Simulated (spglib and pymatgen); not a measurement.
Space group P6₃ (No. 173); a = b = 10.2579 Å, c = 6.0396 Å, α = β = 90.00°, γ = 120.00°

```tsv
atom	site	symmetry	x	y	z
La	6c	1	0.3760	0.1405	0.2407
Mn	2a	3..	0.0000	0.0000	0.0168
Fe	2b	3..	0.3333	0.6667	0.1556
S	2b	3..	0.6667	0.3333	0.0261
S	6c	1	0.1007	0.5178	0.0141
S	6c	1	0.1460	0.2342	0.2790
```

In the conventional cell, repeated periodically, the Mn atom at (0.0000, 0.0000, 0.0168) of the first cell is removed; no atom relaxes.

Question: Give the symmetry of the changed crystal and its independent sites.

Answer: Trigonal, point group 3 (order 3, from 6), Pearson symbol hP23. (No energy is implied.) Sites in one of the equivalent settings:

Space group P3 (No. 143); a = 10.2579 Å, b = 10.2579 Å, c = 6.0396 Å, α = 90.00°, β = 90.00°, γ = 120.00°

| atom | site | symmetry | x | y | z |
|---|---|---|---|---|---|
| La | 3d | 1 | 0.3760 | 0.1405 | 0.2407 |
| La | 3d | 1 | 0.2356 | 0.3760 | 0.7407 |
| Mn | 1a | 3.. | 0.0000 | 0.0000 | 0.5168 |
| Fe | 1b | 3.. | 0.3333 | 0.6667 | 0.1556 |
| Fe | 1c | 3.. | 0.6667 | 0.3333 | 0.6556 |
| S | 1b | 3.. | 0.3333 | 0.6667 | 0.5261 |
| S | 1c | 3.. | 0.6667 | 0.3333 | 0.0261 |
| S | 3d | 1 | 0.5829 | 0.1007 | 0.5141 |
| S | 3d | 1 | 0.1007 | 0.5178 | 0.0141 |
| S | 3d | 1 | 0.2342 | 0.0882 | 0.7789 |
| S | 3d | 1 | 0.1460 | 0.2342 | 0.2790 |

The structure is the DFT-relaxed one (GGA, GGA+U or r2SCAN) of Materials Project entry mp-18484. Worked out with spglib and pymatgen to 0.01 Å.
